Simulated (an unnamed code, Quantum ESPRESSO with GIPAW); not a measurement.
# MgF2 (Sellaite): working out the 25Mg quadrupolar coupling

A plane-wave PAW calculation (PBE, the unnamed code) gives this electric field gradient, in 10²¹ V/m² and Cartesian axes, at one Mg site of MgF2 (Sellaite) (atom 1; MgF6; site symmetry mmm):

```
      0.2269        0.5049        0.0000
      0.5049        0.2269        0.0000
      0.0000        0.0000       -0.4537
```

25Mg has spin 5/2, Q = 0.1994 barn and |γ|/2π = 2.6083 MHz/T. The cell is the P4_2/mnm form of a database entry, static and at 0 K. 

**Task.** Find C_Q, η_Q and ν_Q, and the shift and width of the central transition under fast MAS at 11.7 T and 14.1 T.

1. The tensor is symmetric and traceless. Its eigenvalues, ordered by size, are V_xx = -0.2780, V_yy = -0.4537 and V_zz = 0.7318.

2. η_Q = (V_xx − V_yy)/V_zz = 0.240.

3. C_Q = eQV_zz/h. One unit of 10²¹ V/m² with one barn gives 24.18 MHz, so C_Q = 24.18 × 0.1994 × 0.7318 = 3.528 MHz. A spectrum shows its size, not its sign.

4. ν_Q = 3C_Q/[2I(2I−1)] = 0.529 MHz in size, and P_Q = |C_Q|√(1 + η²/3) = 3.562 MHz.

5. The resonances lie at ν0 = 30.52 and 36.78 MHz, so ν_Q/ν0 is 0.017 at most and second order holds. The centre of gravity moves by δ_Q = −(3/40)(P_Q/ν0)² F × 10⁶ ppm, with F = [I(I+1) − 3/4]/[I²(2I−1)²] = 0.08: -81.7 ppm at 11.7 T and -56.3 ppm at 14.1 T.

6. Summing the second-order term over orientations gives a full width of 186 ppm (5.7 kHz) and 128 ppm (4.7 kHz). In ppm both fall as 1/B²: (11.7/14.1)² = 0.689. The spinning rate must pass the static width for this shape to show cleanly.

Measured cost of this study's runs, whether or not they are used above, on shared hosts:

| program | run | level | formula | atoms | k-mesh | cutoff | hardware | runs | wall time |
| --- | --- | --- | --- | --- | --- | --- | --- | --- | --- |
| unnamed code | SCF and fields at the nuclei | PBE | MgF2 | 6 | 4×4×6 | 420 eV | 4 threads of Arm Neoverse V1 | 1 | 0.82 s |
| unnamed code | relaxation of atoms | PBE | MgF2 | 6 | 4×4×6 | 420 eV | 4 threads of Arm Neoverse V1 | 1 | 0.99 s |

Each time is that of one step. Some steps read the files of earlier runs, which need not all be listed here.

[Banner, clock, file and message-heading lines were taken out of the pw.x and gipaw.x logs.]

[Logs are printed without paths, hosts, clocks, repeated set-up lines and the standing remarks that a program may print on its own settings, such as how far it seeks lower states.]

[Hosts, paths, dates, database ids (printed as entryN), source tags and the programs' standing remarks are cut or masked in the printed files.]

[This study's Quantum ESPRESSO runs used a patched development version (8.0dev).]
